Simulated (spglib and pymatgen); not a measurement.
```cif
data_Bi4O10Sr4
_chemical_formula_sum 'Sr4 Bi4 O10'
_space_group_name_H-M_alt 'P21/m'
_space_group_IT_number 11
_space_group_name_Hall '-P 2yb'
_cell_length_a 7.40605
_cell_length_b 6.20753
_cell_length_c 7.67687
_cell_angle_alpha 90.000
_cell_angle_beta 104.591
_cell_angle_gamma 90.000
loop_
_atom_site_label
_atom_site_type_symbol
_atom_site_symmetry_multiplicity
_atom_site_Wyckoff_symbol
_atom_site_fract_x
_atom_site_fract_y
_atom_site_fract_z
_atom_site_occupancy
Sr1 Sr 2 e 0.39510 0.75000 0.35072 1
Sr2 Sr 2 e 0.63133 0.25000 0.15758 1
Bi1 Bi 2 e 0.11296 0.25000 0.53626 1
Bi2 Bi 2 e 0.12920 0.25000 0.02404 1
O1 O 2 e 0.01032 0.25000 0.25045 1
O2 O 4 f 0.31177 0.00953 0.57172 1
O3 O 4 f 0.32624 0.00944 0.09054 1
```

### Question
Treat the ions as point charges Sr +2, Bi +3, O -2: what are the Madelung potentials and the lattice sum per formula unit?

### Answer
Ewald energy -222.25 eV per Sr2Bi2O5 (-21444 kJ/mol). Potentials: Sr (2e at 0.395, 0.750, 0.351) -23.04 V, Sr (2e at 0.631, 0.250, 0.158) -22.64 V, Bi (2e at 0.113, 0.250, 0.536) -26.29 V, Bi (2e at 0.129, 0.250, 0.024) -26.41 V, O (2e) 23.07 V, O (4f at 0.312, 0.010, 0.572) 18.68 V, O (4f at 0.326, 0.009, 0.091) 18.54 V (zero of potential: the cell average). This is the point-charge term alone, without repulsion, polarisation or covalency.

The structure is the DFT-relaxed one (GGA, GGA+U or r2SCAN) of Materials Project entry mp-760510. (spglib and pymatgen; tolerance 0.01 Å.)
